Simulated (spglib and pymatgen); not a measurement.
```cif
data_Al12B16Nd4O48
_chemical_formula_sum 'Nd4 Al12 B16 O48'
_space_group_name_H-M_alt 'C2/c'
_space_group_IT_number 15
_space_group_name_Hall '-C 2yc'
_cell_length_a 7.33075
_cell_length_b 9.43263
_cell_length_c 11.25222
_cell_angle_alpha 90.000
_cell_angle_beta 103.553
_cell_angle_gamma 90.000
loop_
_space_group_symop_operation_xyz
  'x, y, z'
  '-x, -y, -z'
  '-x, y, -z+1/2'
  'x, -y, z+1/2'
  'x+1/2, y+1/2, z'
  '-x+1/2, -y+1/2, -z'
  '-x+1/2, y+1/2, -z+1/2'
  'x+1/2, -y+1/2, z+1/2'
loop_
_atom_site_label
_atom_site_type_symbol
_atom_site_symmetry_multiplicity
_atom_site_Wyckoff_symbol
_atom_site_fract_x
_atom_site_fract_y
_atom_site_fract_z
_atom_site_occupancy
Nd1 Nd 4 e 0.00000 0.03650 0.75000 1
Al1 Al 4 e 0.00000 0.41150 0.25000 1
Al2 Al 8 f 0.05500 0.25020 0.02820 1
B1 B 8 f 0.25160 0.02870 0.50570 1
B2 B 8 f 0.30670 0.18580 0.27780 1
O1 O 8 f 0.31240 0.04270 0.25770 1
O2 O 8 f 0.06230 0.24170 0.63730 1
O3 O 8 f 0.09520 0.09800 0.43850 1
O4 O 8 f 0.09560 0.39780 0.42570 1
O5 O 8 f 0.25000 0.38060 0.00330 1
O6 O 8 f 0.15950 0.26330 0.20500 1
```

Q: Do the factor-group analysis of the Γ-point phonons.

A: Point group 2/m, 40 atoms in the primitive cell, 120 modes. Γ = 29Ag + 31Bg + 29Au + 31Bu. Acoustic: Au + 2Bu. IR active: 28Au + 29Bu. Raman active: 29Ag + 31Bg. Silent: none. (Labels as in phonopy's character tables, standard setting.)

The structure is the DFT-relaxed one (GGA, GGA+U or r2SCAN) of Materials Project entry mp-6535. By spglib and pymatgen, symprec 0.01 Å.
